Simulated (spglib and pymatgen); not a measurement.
Space group Pnma (No. 62); a = 11.6332 Å, b = 6.7476 Å, c = 5.3176 Å, α = β = γ = 90.00°

```
atom  site  symmetry       x       y       z
----  ----  --------  ------  ------  ------
Na      4b        -1  0.0000  0.0000  0.5000
Ca      4c       .m.  0.2806  0.2500  0.4943
As      4c       .m.  0.0980  0.2500  0.9322
O       4c       .m.  0.0399  0.7500  0.1852
O       4c       .m.  0.1044  0.2500  0.2541
O       8d         1  0.1685  0.0502  0.7949
```

Q: List the spots of the zero-order Laue zone for the beam along [101].

A: one of each Friedel pair, out to 0.63 1/Å (kinematic intensities, thin crystal, no double diffraction; above 0.5 % of the strongest):

| hkl | g (1/Å) | d (Å) | I (%) |
|---|---|---|---|
| 1 0 -1 | 0.207 | 4.836 | 19 |
| 1 1 -1 | 0.254 | 3.931 | 6.5 |
| 1 -1 -1 | 0.254 | 3.931 | 6.5 |
| 020 | 0.296 | 3.374 | 84 |
| 1 2 -1 | 0.361 | 2.767 | 45 |
| 1 -2 -1 | 0.361 | 2.767 | 45 |
| 1 3 -1 | 0.490 | 2.039 | 3.1 |
| 1 -3 -1 | 0.490 | 2.039 | 3.1 |
| 2 2 -2 | 0.509 | 1.965 | 31 |
| 2 -2 -2 | 0.509 | 1.965 | 31 |
| 040 | 0.593 | 1.687 | 100 |
| 2 3 -2 | 0.607 | 1.647 | 2.5 |
| 2 -3 -2 | 0.607 | 1.647 | 2.5 |
| 3 0 -3 | 0.620 | 1.612 | 3.4 |
| 1 4 -1 | 0.628 | 1.593 | 3.8 |
| 1 -4 -1 | 0.628 | 1.593 | 3.8 |

The structure is the DFT-relaxed one (GGA, GGA+U or r2SCAN) of Materials Project entry mp-1193109. By spglib and pymatgen, symprec 0.01 Å.
